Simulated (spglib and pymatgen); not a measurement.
## K3ReClF6 in P4/mbm

```cif
data_Cl2F12K6Re2
_chemical_formula_sum 'K6 Re2 Cl2 F12'
_space_group_name_H-M_alt 'P4/mbm'
_space_group_IT_number 127
_space_group_name_Hall '-P 4 2ab'
_cell_length_a 8.43465
_cell_length_b 8.43465
_cell_length_c 6.09199
_cell_angle_alpha 90.000
_cell_angle_beta 90.000
_cell_angle_gamma 90.000
loop_
_atom_site_label
_atom_site_type_symbol
_atom_site_symmetry_multiplicity
_atom_site_Wyckoff_symbol
_atom_site_fract_x
_atom_site_fract_y
_atom_site_fract_z
_atom_site_occupancy
K1 K 4 h 0.18551 0.31449 0.50000 1
K2 K 2 a 0.00000 0.00000 0.00000 1
Re1 Re 2 d 0.00000 0.50000 0.00000 1
Cl1 Cl 2 b 0.50000 0.50000 0.50000 1
F1 F 8 k 0.38752 0.11248 0.24110 1
F2 F 4 g 0.16674 0.33326 0.00000 1
```

Problem. Decompose the zone-centre vibrations into irreducible representations and say which are IR or Raman active.

Solution. Point group 4/mmm, 22 atoms in the primitive cell, 66 modes. Γ = 4A1g + 3A2g + 3B1g + 4B2g + 5Eg + 3A1u + 7A2u + 5B1u + B2u + 13Eu. Acoustic: A2u + Eu. IR active: 6A2u + 12Eu. Raman active: 4A1g + 3B1g + 4B2g + 5Eg. Silent: 3A2g + 3A1u + 5B1u + B2u. (Labels as in phonopy's character tables, standard setting.)

Structure: Materials Project mp-557125, relaxed with DFT. By spglib and pymatgen, symprec 0.01 Å.
